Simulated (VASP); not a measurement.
# InSe: the band gap, functional by functional

How does the band gap of InSe depend on the functional? The starting structure is a measured crystal structure from the Crystallography Open Database. The atoms were first relaxed with LDA in that cell, in a run that isn't shown, and the relaxed structure is the one below. Meshes and data sets differ where the inputs say so.

Calculated with VASP 6.6.1; Kohn-Sham DFT with plane waves and PAW; 9 levels of theory, named at each step.

### Step 1. Set-up

It takes space group R3m (No. 160, trigonal). Conventional cell: a = 4.000 Å, b = 4.000 Å, c = 24.950 Å, α = 90.00°, β = 90.00°, γ = 120.00°. Nearest to In lie 3 Se at 2.63 Å and 1 In at 2.76 Å. Se has 3 In at 2.63 Å nearest. Nearest to Se lie 3 In at 2.63 Å. Farther neighbours and most contacts between anions are not listed.

Coordinates:

```cif
data_structure
_symmetry_space_group_name_H-M 'R3m:H'
_symmetry_Int_Tables_number 160
_cell_length_a 4.0000
_cell_length_b 4.0000
_cell_length_c 24.9500
_cell_angle_alpha 90.000
_cell_angle_beta 90.000
_cell_angle_gamma 120.000
_cell_volume 345.72
loop_
_atom_site_label
_atom_site_type_symbol
_atom_site_symmetry_multiplicity
_atom_site_Wyckoff_symbol
_atom_site_fract_x
_atom_site_fract_y
_atom_site_fract_z
_atom_site_occupancy
In1 In 3 a 0.00000 0.00000 0.11137 1
In2 In 3 a 0.00000 0.00000 0.00084 1
Se1 Se 3 a 0.66667 0.33333 0.16194 1
Se2 Se 3 a 0.33333 0.66667 0.28356 1
```

### Step 2. Bands with LDA

LDA, the lowest rung, knows the local density alone.

File INCAR:

```
SYSTEM = InSe
PREC = Accurate
ENCUT = 350
EDIFF = 1E-06
NELM = 100
ISMEAR = 0
SIGMA = 0.03
LREAL = .FALSE.
ALGO = Normal
GGA = CA
NBANDS = 33
LORBIT = 11
LWAVE = .FALSE.
LCHARG = .FALSE.
KPAR = 8
LASPH = .TRUE.
```

File POSCAR:

```
InSe
1.0
    2.0000000000      1.1547005384      8.3166666667
   -2.0000000000      1.1547005384      8.3166666667
    0.0000000000     -2.3094010768      8.3166666667
In Se
2 2
Direct
    0.8886320810      0.8886320810      0.8886320810
    0.9991623612      0.9991623612      0.9991623612
    0.1713962895      0.1713962895      0.1713962895
    0.3831092683      0.3831092683      0.3831092683
```

File KPOINTS:

```
Automatic mesh
0
Gamma
6 6 6
0 0 0
```

File KPOINTS_OPT:

```
Line mode
10
Line-mode
Reciprocal
  0.00000000   0.00000000   0.00000000 GAMMA
  0.50000000   0.00000000   0.00000000 L

  0.50000000   0.00000000   0.00000000 L
  0.50000000   0.17951802  -0.17951802 B1

  0.82048198   0.50000000   0.17951802 B
  0.50000000   0.50000000   0.50000000 Z

  0.50000000   0.50000000   0.50000000 Z
  0.00000000   0.00000000   0.00000000 GAMMA

  0.00000000   0.00000000   0.00000000 GAMMA
  0.33975901   0.00000000  -0.33975901 X

  0.66024099   0.33975901   0.00000000 Q
  0.50000000   0.50000000   0.00000000 F

  0.50000000   0.50000000   0.00000000 F
  0.66024099   0.66024099   0.17951802 P1

  0.66024099   0.66024099   0.17951802 P1
  0.50000000   0.50000000   0.50000000 Z

  0.50000000   0.00000000   0.00000000 L
  0.82048198   0.33975901   0.33975901 P
```

PAW data sets: In_d and Se (LDA family, release 64).

Run with:

```sh
mpirun -np 8 vasp_std
```

What it wrote:

```text
[banner, memory and clock lines left out]
running    8 mpi-ranks, on    1 nodes
 distrk:  each k-point on    1 cores,    8 groups
 distr:  one band on    1 cores,    1 groups

 POSCAR found type information on POSCAR InSe
 POSCAR found :  2 types and       4 ions
|                                                                             |
|           W    W    AA    RRRRR   N    N  II  N    N   GGGG   !!!           |
|           W    W   A  A   R    R  NN   N  II  NN   N  G    G  !!!           |
|           W    W  A    A  R    R  N N  N  II  N N  N  G       !!!           |
|           W WW W  AAAAAA  RRRRR   N  N N  II  N  N N  G  GGG   !            |
|           WW  WW  A    A  R   R   N   NN  II  N   NN  G    G                |
|           W    W  A    A  R    R  N    N  II  N    N   GGGG   !!!           |
|                                                                             |
|     For optimal performance we recommend to set                             |
|       NCORE = 2 up to number-of-cores-per-socket                            |
|     NCORE specifies how many cores store one orbital (NPAR=cpu/NCORE).      |
|     This setting can greatly improve the performance of VASP for DFT.       |
|     The default, NCORE=1 might be grossly inefficient on modern             |
|     multi-core architectures or massively parallel machines. Do your        |
|     Unfortunately you need to use the default for GW and RPA                |
|     calculations (for HF NCORE is supported but not extensively tested      |
|     yet).                                                                   |
|                                                                             |

 LDA part: xc-table for (Slater(with rela. corr.)+CA(PZ))
 , standard interpolation
 POSCAR, INCAR and KPOINTS ok, starting setup
 FFT: planning ... GRIDC
 FFT: planning ... GRID_SOFT
 FFT: planning ... GRID
 WAVECAR not read
 entering main loop
       N       E                     dE             d eps       ncg     rms          rms(c)
DAV:   1     0.307968827443E+03    0.30797E+03   -0.13126E+04  2136   0.963E+02
DAV:   2     0.181234167042E+02   -0.28985E+03   -0.27574E+03  2200   0.295E+02
DAV:   3    -0.156510552414E+02   -0.33774E+02   -0.33231E+02  2582   0.114E+02
DAV:   4    -0.170847900325E+02   -0.14337E+01   -0.14306E+01  2512   0.246E+01
DAV:   5    -0.171551180956E+02   -0.70328E-01   -0.70319E-01  3288   0.497E+00    0.697E+00
DAV:   6    -0.167030904366E+02    0.45203E+00   -0.63681E-01  3004   0.119E+01    0.427E+00
DAV:   7    -0.166580954446E+02    0.44995E-01   -0.26701E-01  2855   0.311E+00    0.109E+00
DAV:   8    -0.166526129092E+02    0.54825E-02   -0.23538E-02  3277   0.143E+00    0.534E-01
DAV:   9    -0.166518184642E+02    0.79445E-03   -0.39112E-03  2798   0.372E-01    0.140E-01
DAV:  10    -0.166518359874E+02   -0.17523E-04   -0.21546E-04  2911   0.868E-02    0.742E-02
DAV:  11    -0.166518501118E+02   -0.14124E-04   -0.43520E-05  2910   0.509E-02    0.183E-02
DAV:  12    -0.166518459462E+02    0.41657E-05   -0.10543E-05  2989   0.275E-02    0.129E-02
DAV:  13    -0.166518465108E+02   -0.56460E-06   -0.18440E-06  2066   0.594E-03
   1 F= -.16651847E+02 E0= -.16651847E+02  d E =-.809987E-09
 Start KPOINTS_OPT (optional k-point list driver)
k-point batch [1-32\90]
       N       E                     dE             ncg
DAV:   1     0.300961433245E+04   -0.18429E+05     2120
DAV:   2    -0.620043487978E+04   -0.92100E+04     2168
DAV:   3    -0.731624981008E+04   -0.11158E+04     2599
DAV:   4    -0.736482894228E+04   -0.48579E+02     2568
DAV:   5    -0.736706328744E+04   -0.22343E+01     3280
DAV:   6    -0.736709229408E+04   -0.29007E-01     2614
DAV:   7    -0.736709440500E+04   -0.21109E-02     3256
DAV:   8    -0.736709442974E+04   -0.24733E-04     2702
DAV:   9    -0.736709443035E+04   -0.61566E-06     1712
[...]
k-point batch [65-90\90]
       N       E                     dE             ncg
DAV:   1     0.824149115980E+04   -0.18110E+05     1716
DAV:   2     0.814616956159E+03   -0.74269E+04     1741
DAV:   3    -0.519132086280E+02   -0.86653E+03     2049
DAV:   4    -0.884941465416E+02   -0.36581E+02     2120
DAV:   5    -0.902997819088E+02   -0.18056E+01     2664
DAV:   6    -0.903271040664E+02   -0.27322E-01     2159
DAV:   7    -0.903284056165E+02   -0.13016E-02     2568
DAV:   8    -0.903284281579E+02   -0.22541E-04     2192
DAV:   9    -0.903284287361E+02   -0.57820E-06     1424
```

It took 2.2 min on 8 MPI ranks of AMD EPYC 7R43, shared host; peak memory 2.4 GiB; 14 min of CPU time.

The logs omit lines about the potential files and the build; timing stands in the text.

OUTCAR, selected parts (step 2):

```text
ion  position               nearest neighbor table
   1  0.889  0.889  0.889-   3 2.63   3 2.63   3 2.63   2 2.76
   2  0.999  0.999  0.999-   4 2.63   4 2.63   4 2.63   1 2.76
   3  0.171  0.171  0.171-   1 2.63   1 2.63   1 2.63
   4  0.383  0.383  0.383-   2 2.63   2 2.63   2 2.63

  LATTYP: Found a trigonal (rhomboedric) cell.
 ALAT       =     8.6313543421
 COS(alpha) =     0.8926178500

 Subroutine GETGRP returns: Found  6 space group operations
 (whereof  6 operations were pure point group operations)

The static configuration has the point symmetry C_3v.

 Found     32 irreducible k-points:

   k-points           NKPTS =     32   k-points in BZ     NKDIM =     32   number of bands    NBANDS=     33

   dimension x,y,z NGX =    54 NGY =   54 NGZ =   54
   dimension x,y,z NGXF=   108 NGYF=  108 NGZF=  108

   ENCUT  =  350.0 eV  25.72 Ry    5.07 a.u.  13.17 13.17 13.17*2*pi/ulx,y,z

   NELECT =      38.0000    total number of electrons

 k-points in reciprocal lattice and weights: Automatic mesh
   0.00000000  0.00000000  0.00000000       0.005
   0.16666667  0.00000000 -0.00000000       0.028
   0.33333333  0.00000000  0.00000000       0.028
   0.50000000  0.00000000  0.00000000       0.014
   0.16666667  0.16666667 -0.00000000       0.028
   0.33333333  0.16666667  0.00000000       0.056
   0.50000000  0.16666667  0.00000000       0.056
  -0.33333333  0.16666667  0.00000000       0.056
  -0.16666667  0.16666667  0.00000000       0.028
[...]
-0.33333333  0.50000000  0.33333333       0.028
   0.50000000  0.50000000  0.50000000       0.005

 average (electrostatic) potential at core
       1 -96.5580       2 -96.5589       3 -60.2261       4 -60.2270

 E-fermi :   4.2376

 k-point     1 :       0.0000    0.0000    0.0000
  band No.  band energies     occupation
    ...
     15       2.4862      2.00000
     16       2.7574      2.00000
     17       2.7574      2.00000
     18       2.8557      2.00000
     19       2.8557      2.00000
     20       5.6842      0.00000
     21       6.0266      0.00000
     22       8.3153      0.00000
     23       8.3153      0.00000
     24       9.3140      0.00000
    ...

 k-point     2 :       0.1667    0.0000   -0.0000
  band No.  band energies     occupation
    ...
     15       1.2767      2.00000
     16       2.2502      2.00000
     17       2.4262      2.00000
     18       2.5703      2.00000
     19       3.0129      2.00000
     20       6.1502      0.00000
     21       6.6650      0.00000
     22       7.6815      0.00000
     23       8.5522      0.00000
     24       8.5653      0.00000
    ...

 k-point     3 :       0.3333    0.0000    0.0000
  band No.  band energies     occupation
    ...
     15       0.1580      2.00000
     16       1.9149      2.00000
     17       1.9871      2.00000
     18       2.0461      2.00000
     19       2.8425      2.00000
     20       5.4683      0.00000
     21       6.0650      0.00000
     22       7.7825      0.00000
     23       8.2481      0.00000
     24       8.7771      0.00000
    ...

  Total       -0.7262138     -0.7262138     -0.7323494     -0.0000000     -0.0000000      0.0000000
  in kB      -10.0966011    -10.0966011    -10.1819045     -0.0000000     -0.0000000      0.0000000
  external PRESSURE =     -10.1250356 kB  Pullay stress =       0.0000000 kB

  energy-cutoff  :      350.00
  volume of cell :      115.24
      direct lattice vectors                 reciprocal lattice vectors
     2.000000000  1.154700538  8.316666667     0.250000000  0.144337567  0.040080160
    -2.000000000  1.154700538  8.316666667    -0.250000000  0.144337567  0.040080160
     0.000000000 -2.309401077  8.316666667     0.000000000 -0.288675135  0.040080160

 POSITION                                       TOTAL-FORCE (eV/Angst)
 -----------------------------------------------------------------------------------
      0.00000      0.00000     22.17137         0.000000     -0.000000      0.002630
      0.00000      0.00000     24.92910         0.000000     -0.000000      0.000109
      0.00000      0.00000      4.27634         0.000000     -0.000000     -0.000569
      0.00000      0.00000      9.55858         0.000000      0.000000     -0.002170
 -----------------------------------------------------------------------------------
    total drift:                               -0.000000      0.000000     -0.000041

  FREE ENERGIE OF THE ION-ELECTRON SYSTEM (eV)
  ---------------------------------------------------
  free  energy   TOTEN  =       -16.6518465108 eV

  energy  without entropy=      -16.6518465099  energy(sigma->0) =      -16.65184651

 total charge
# of ion       s       p       d       tot
------------------------------------------
    1        0.875   0.695   9.881  11.452
    2        0.875   0.694   9.881  11.450
    3        1.478   2.330   0.024   3.832
    4        1.478   2.329   0.024   3.831
--------------------------------------------------
tot          4.707   6.048  19.810  30.565

[... 3 further parts left out ...]
```

Spin-orbit coupling is off here; with elements this heavy it can split and shift levels by tenths of an eV.

LDA gives a direct gap of 0.209 eV.

### Step 3. Bands with PBE

PBE, the usual starting point, adds the gradient of the density.

Edit INCAR of step 2 so:

```diff
@@ -9,3 +9,3 @@
 ALGO = Normal
-GGA = CA
+GGA = PE
 NBANDS = 33
```

POSCAR is that of step 2.

KPOINTS is that of step 2.

KPOINTS_OPT is that of step 2.

PAW data sets: In_d and Se (PBE family, release 64).

Run with:

```sh
mpirun -np 8 vasp_std
```

What it wrote:

```text
[banner, memory and clock lines left out]
running    8 mpi-ranks, on    1 nodes
[...]
[... a notice as in an earlier step ...]

 LDA part: xc-table for (Slater+PW92), standard interpolation
 POSCAR, INCAR and KPOINTS ok, starting setup
[...]
entering main loop
       N       E                     dE             d eps       ncg     rms          rms(c)
DAV:   1     0.309073091491E+03    0.30907E+03   -0.13167E+04  2136   0.963E+02
DAV:   2     0.201751901640E+02   -0.28890E+03   -0.27496E+03  2200   0.295E+02
DAV:   3    -0.131298435459E+02   -0.33305E+02   -0.32784E+02  2580   0.113E+02
DAV:   4    -0.144884515438E+02   -0.13586E+01   -0.13558E+01  2496   0.240E+01
[...]
DAV:  13    -0.141048045614E+02   -0.43363E-05   -0.59880E-06  2090   0.104E-02    0.862E-03
DAV:  14    -0.141048062526E+02   -0.16912E-05   -0.31088E-06  2067   0.148E-02    0.245E-03
DAV:  15    -0.141048063011E+02   -0.48470E-07   -0.24295E-07  1807   0.468E-03
   1 F= -.14104806E+02 E0= -.14104806E+02  d E =-.500917E-15
 Start KPOINTS_OPT (optional k-point list driver)
k-point batch [1-32\90]
       N       E                     dE             ncg
DAV:   1     0.312943683096E+04   -0.18309E+05     2128
DAV:   2    -0.603827293277E+04   -0.91677E+04     2168
DAV:   3    -0.713623304768E+04   -0.10980E+04     2607
DAV:   4    -0.718244985619E+04   -0.46217E+02     2536
DAV:   5    -0.718457710417E+04   -0.21272E+01     3360
DAV:   6    -0.718459967172E+04   -0.22568E-01     2573
DAV:   7    -0.718460090621E+04   -0.12345E-02     3280
DAV:   8    -0.718460092660E+04   -0.20394E-04     2591
DAV:   9    -0.718460092723E+04   -0.62797E-06     1744
[...]
k-point batch [65-90\90]
       N       E                     dE             ncg
DAV:   1     0.835267690359E+04   -0.17999E+05     1716
DAV:   2     0.949126192497E+03   -0.74036E+04     1749
DAV:   3     0.943170337944E+02   -0.85481E+03     2073
DAV:   4     0.596483989545E+02   -0.34669E+02     2144
DAV:   5     0.579280760491E+02   -0.17203E+01     2672
DAV:   6     0.579033893586E+02   -0.24687E-01     2199
DAV:   7     0.579023134269E+02   -0.10759E-02     2560
DAV:   8     0.579022913079E+02   -0.22119E-04     2240
DAV:   9     0.579022907213E+02   -0.58655E-06     1416
```

It took 2.4 min on 8 MPI ranks; peak memory 2.8 GiB.

Parts of OUTCAR (step 3):

```text
  Total        2.3218607      2.3218607      2.4066212      0.0000000      0.0000000      0.0000000
  in kB       32.2809895     32.2809895     33.4594202      0.0000000      0.0000000      0.0000000
  external PRESSURE =      32.6737997 kB  Pullay stress =       0.0000000 kB

 POSITION                                       TOTAL-FORCE (eV/Angst)
 -----------------------------------------------------------------------------------
      0.00000      0.00000     22.17137         0.000000     -0.000000      0.095893
      0.00000      0.00000     24.92910         0.000000      0.000000     -0.095333
      0.00000      0.00000      4.27634         0.000000      0.000000     -0.302503
      0.00000      0.00000      9.55858         0.000000      0.000000      0.301943
 -----------------------------------------------------------------------------------
    total drift:                               -0.000000      0.000000      0.000243

  FREE ENERGIE OF THE ION-ELECTRON SYSTEM (eV)
  ---------------------------------------------------
  free  energy   TOTEN  =       -14.1048063011 eV

  energy  without entropy=      -14.1048063011  energy(sigma->0) =      -14.10480630

[... 2 parts as in an earlier step ...]

[... 1 further part left out ...]
[key lines of the parts left out:]
E-fermi :   4.4428
```

PBE gives a direct gap of 0.410 eV. The least gap is +0.201 eV from that of LDA.

### Step 4. Bands with r2SCAN

r2SCAN adds the kinetic-energy density, costs more than a GGA and is run with LASPH.

Edit INCAR of step 3 so:

```diff
@@ -9,3 +9,4 @@
 ALGO = Normal
-GGA = PE
+METAGGA = R2SCAN
+LASPH = .TRUE.
 NBANDS = 33
@@ -15,2 +16 @@
 KPAR = 8
-LASPH = .TRUE.
```

POSCAR is that of step 3.

KPOINTS is that of step 3.

KPOINTS_OPT is that of step 3.

Run with:

```sh
mpirun -np 8 vasp_std
```

What it wrote:

```text
[banner, memory and clock lines left out]
running    8 mpi-ranks, on    1 nodes
[...]
[... a notice as in an earlier step ...]

|                                                                             |
|               ----> ADVICE to this user running VASP <----                  |
|                                                                             |
|     You enforced a specific xc type in the INCAR file but a different       |
|     [... a line on the potential file left out ...]
|     I HOPE YOU KNOW WHAT YOU ARE DOING!                                     |
|                                                                             |

 LDA part: xc-table for (None), standard interpolation
 POSCAR, INCAR and KPOINTS ok, starting setup
[...]
entering main loop
       N       E                     dE             d eps       ncg     rms          rms(c)
DAV:   1     0.248653511664E+03    0.24865E+03   -0.13416E+04  2136   0.983E+02
DAV:   2    -0.480503803884E+02   -0.29670E+03   -0.28245E+03  2208   0.301E+02
[...]
1 F= -.76432662E+02 E0= -.76432662E+02  d E =-.168429E-24
 Start KPOINTS_OPT (optional k-point list driver)
k-point batch [1-32\90]
       N       E                     dE             ncg
DAV:   1     0.277798895690E+04   -0.18661E+05     2128
DAV:   2    -0.666900249596E+04   -0.94470E+04     2152
DAV:   3    -0.781458116143E+04   -0.11456E+04     2583
DAV:   4    -0.786285572893E+04   -0.48275E+02     2504
DAV:   5    -0.786544537896E+04   -0.25897E+01     3688
DAV:   6    -0.786546717971E+04   -0.21801E-01     2580
DAV:   7    -0.786546840104E+04   -0.12213E-02     3431
DAV:   8    -0.786546842240E+04   -0.21361E-04     2388
DAV:   9    -0.786546842324E+04   -0.84619E-06     1847
[...]
k-point batch [65-90\90]
       N       E                     dE             ncg
DAV:   1     0.806183155298E+04   -0.18290E+05     1724
DAV:   2     0.433737987128E+03   -0.76281E+04     1765
DAV:   3    -0.458700012934E+03   -0.89244E+03     2040
DAV:   4    -0.494418036869E+03   -0.35718E+02     2136
DAV:   5    -0.496534269926E+03   -0.21162E+01     3000
DAV:   6    -0.496548114434E+03   -0.13845E-01     2158
DAV:   7    -0.496548974664E+03   -0.86023E-03     2696
DAV:   8    -0.496548986326E+03   -0.11662E-04     2038
DAV:   9    -0.496548986934E+03   -0.60728E-06     1408
```

Run time: 11 min. Hardware: 8 MPI ranks; peak memory 3.6 GiB; 69 min of CPU time.

Parts of OUTCAR (step 4):

```text
  Total        1.0822011      1.0822011      1.2739081      0.0000000      0.0000000      0.0000000
  in kB       15.0459166     15.0459166     17.7112315      0.0000000      0.0000000      0.0000000
  external PRESSURE =      15.9343549 kB  Pullay stress =       0.0000000 kB

 POSITION                                       TOTAL-FORCE (eV/Angst)
 -----------------------------------------------------------------------------------
      0.00000      0.00000     22.17137         0.000000      0.000000     -0.039917
      0.00000      0.00000     24.92910         0.000000      0.000000      0.041967
      0.00000      0.00000      4.27634         0.000000      0.000000     -0.073618
      0.00000      0.00000      9.55858         0.000000     -0.000000      0.071569
 -----------------------------------------------------------------------------------
    total drift:                               -0.000000      0.000000      0.002832

  FREE ENERGIE OF THE ION-ELECTRON SYSTEM (eV)
  ---------------------------------------------------
  free  energy   TOTEN  =       -76.4326619264 eV

  energy  without entropy=      -76.4326619264  energy(sigma->0) =      -76.43266193

[... 2 parts as in an earlier step ...]

[... 1 further part left out ...]
[key lines of the parts left out:]
E-fermi :   4.2701
```

r2SCAN gives a direct gap of 0.846 eV. The least gap is +0.637 eV from that of LDA.

(Continued in part 2 of 3.)

[Lines on the potential files, build, host, timing and source positions are cut from VASP's logs without a mark.]

[Logs are printed without paths, hosts, clocks, repeated set-up lines and the standing remarks that a program may print on its own settings, such as how far it seeks lower states.]

[Hosts, paths, dates, database ids (printed as entryN), source tags and the programs' standing remarks are cut or masked in the printed files.]
